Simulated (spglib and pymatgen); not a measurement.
## K$_{3}$Tm(PO$_{4}$)$_{2}$ in P2₁/m

Space group P2₁/m (No. 11); a = 7.4527 Å, b = 5.6518 Å, c = 9.3855 Å, α = γ = 90.00°, β = 90.99°

```
atom  site  symmetry       x       y       z
----  ----  --------  ------  ------  ------
K       2e         m  0.2056  0.2500  0.0807
K       2e         m  0.6368  0.2500  0.4127
K       2e         m  0.5030  0.7500  0.1926
Tm      2e         m  0.0078  0.7500  0.2870
P       2e         m  0.1844  0.2500  0.4282
P       2e         m  0.7736  0.2500  0.0911
O       2e         m  0.0167  0.7500  0.5341
O       2e         m  0.2879  0.2500  0.5742
O       4f         1  0.2328  0.0251  0.3396
O       4f         1  0.8519  0.0247  0.1670
O       2e         m  0.1688  0.7500  0.0683
O       2e         m  0.5683  0.2500  0.1028
```

Q: Expand the sites to the full conventional cell.

A: 28 atoms, in fractional coordinates:

```json
[
 {"atom": "K", "x": "0.2056", "y": "0.2500", "z": "0.0807"},
 {"atom": "K", "x": "0.7944", "y": "0.7500", "z": "0.9193"},
 {"atom": "K", "x": "0.3632", "y": "0.7500", "z": "0.5873"},
 {"atom": "K", "x": "0.6368", "y": "0.2500", "z": "0.4127"},
 {"atom": "K", "x": "0.4970", "y": "0.2500", "z": "0.8074"},
 {"atom": "K", "x": "0.5030", "y": "0.7500", "z": "0.1926"},
 {"atom": "Tm", "x": "0.0078", "y": "0.7500", "z": "0.2870"},
 {"atom": "Tm", "x": "0.9922", "y": "0.2500", "z": "0.7130"},
 {"atom": "P", "x": "0.1844", "y": "0.2500", "z": "0.4282"},
 {"atom": "P", "x": "0.8156", "y": "0.7500", "z": "0.5718"},
 {"atom": "P", "x": "0.2264", "y": "0.7500", "z": "0.9089"},
 {"atom": "P", "x": "0.7736", "y": "0.2500", "z": "0.0911"},
 {"atom": "O", "x": "0.0167", "y": "0.7500", "z": "0.5341"},
 {"atom": "O", "x": "0.9833", "y": "0.2500", "z": "0.4659"},
 {"atom": "O", "x": "0.2879", "y": "0.2500", "z": "0.5742"},
 {"atom": "O", "x": "0.7121", "y": "0.7500", "z": "0.4258"},
 {"atom": "O", "x": "0.2328", "y": "0.0251", "z": "0.3396"},
 {"atom": "O", "x": "0.2328", "y": "0.4749", "z": "0.3396"},
 {"atom": "O", "x": "0.7672", "y": "0.5251", "z": "0.6604"},
 {"atom": "O", "x": "0.7672", "y": "0.9749", "z": "0.6604"},
 {"atom": "O", "x": "0.1481", "y": "0.5247", "z": "0.8330"},
 {"atom": "O", "x": "0.1481", "y": "0.9753", "z": "0.8330"},
 {"atom": "O", "x": "0.8519", "y": "0.0247", "z": "0.1670"},
 {"atom": "O", "x": "0.8519", "y": "0.4753", "z": "0.1670"},
 {"atom": "O", "x": "0.1688", "y": "0.7500", "z": "0.0683"},
 {"atom": "O", "x": "0.8312", "y": "0.2500", "z": "0.9317"},
 {"atom": "O", "x": "0.4317", "y": "0.7500", "z": "0.8972"},
 {"atom": "O", "x": "0.5683", "y": "0.2500", "z": "0.1028"}
]
```

Structure: Materials Project mp-1192398, relaxed with DFT. Analysis: spglib and pymatgen, 0.01 Å.
